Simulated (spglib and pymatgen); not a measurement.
Sr2SeS structure problem

A powder of Sr$_{2}$SeS is trigonal.

Simulated powder pattern, Cu Kα, λ = 1.54184 Å (kinematic, ideal powder, no thermal factors, no anomalous dispersion; the 18 strongest lines at most, above 1 %, up to 2θ = 90°):

```json
[
 {"2θ (°)": "12.43", "I/Imax (%)": "3.4"},
 {"2θ (°)": "23.95", "I/Imax (%)": "4.5"},
 {"2θ (°)": "25.01", "I/Imax (%)": "2.1"},
 {"2θ (°)": "25.03", "I/Imax (%)": "6.5"},
 {"2θ (°)": "28.98", "I/Imax (%)": "100"},
 {"2θ (°)": "31.64", "I/Imax (%)": "3.6"},
 {"2θ (°)": "41.42", "I/Imax (%)": "37"},
 {"2θ (°)": "41.46", "I/Imax (%)": "37"},
 {"2θ (°)": "49.02", "I/Imax (%)": "2.3"},
 {"2θ (°)": "51.31", "I/Imax (%)": "6.4"},
 {"2θ (°)": "51.37", "I/Imax (%)": "19"},
 {"2θ (°)": "57.41", "I/Imax (%)": "2.0"},
 {"2θ (°)": "60.05", "I/Imax (%)": "12"},
 {"2θ (°)": "68.00", "I/Imax (%)": "16"},
 {"2θ (°)": "68.05", "I/Imax (%)": "16"},
 {"2θ (°)": "75.53", "I/Imax (%)": "5.9"},
 {"2θ (°)": "75.59", "I/Imax (%)": "12"},
 {"2θ (°)": "75.62", "I/Imax (%)": "6.1"}
]
```

### Question
What lattice and cell parameters give these lines?

### Answer
Centring R, a = 4.356 Å, b = 4.356 Å, c = 21.367 Å, α = 90.00°, β = 90.00°, γ = 120.00°. Lines: 12.43° (0003), 23.95° (1 0 -1 1), 25.01° (0006), 25.03° (0 1 -1 2), 28.98° (1 0 -1 4), 31.64° (0 1 -1 5), 41.42° (0 1 -1 8), 41.46° (1 1 -2 0), 49.02° (1 1 -2 6), 51.31° (0 0 0 12), 51.37° (0 2 -2 4), 57.41° (1 1 -2 9), 60.05° (2 0 -2 8), 68.00° (1 1 -2 12), 68.05° (2 1 -3 4), 75.53° (1 0 -1 16), 75.59° (1 2 -3 8), 75.62° (3 0 -3 0). The structure behind the pattern has space group R-3m, hexagonal axes (No. 166); the lines alone need not fix it.

Coordinates from mp-1218707 of the Materials Project (computed, not measured). (spglib and pymatgen; tolerance 0.01 Å.)
